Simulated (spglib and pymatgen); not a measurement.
**NdHO in P4/nmm**

Space group P4/nmm, origin choice 1 (No. 129); a = b = 7.8851 Å, c = 5.5734 Å, α = β = γ = 90.00°

| atom | site | symmetry | x | y | z |
|---|---|---|---|---|---|
| Nd | 2a | -4m2 | 0.0000 | 0.0000 | 0.0000 |
| Nd | 2c | 4mm | 0.5000 | 0.0000 | 0.0537 |
| Nd | 4e | ..2/m | 0.2500 | 0.2500 | 0.5000 |
| H | 8i | .m. | 0.0000 | 0.2704 | 0.2474 |
| O | 8i | .m. | 0.2353 | 0.0000 | 0.2562 |

Q: How many optical modes are there at Γ, of which symmetry, and which show in IR and Raman spectra?

A: Point group 4/mmm, 24 atoms in the primitive cell, 72 modes. Γ = 5A1g + 2A2g + 5B1g + 2B2g + 8Eg + 3A1u + 8A2u + 4B1u + 5B2u + 11Eu. Acoustic: A2u + Eu. IR active: 7A2u + 10Eu. Raman active: 5A1g + 5B1g + 2B2g + 8Eg. Silent: 2A2g + 3A1u + 4B1u + 5B2u. (Labels as in phonopy's character tables, standard setting.)

The structure is the DFT-relaxed one (GGA, GGA+U or r2SCAN) of Materials Project entry mp-1190994. Analysis: spglib and pymatgen, 0.01 Å.
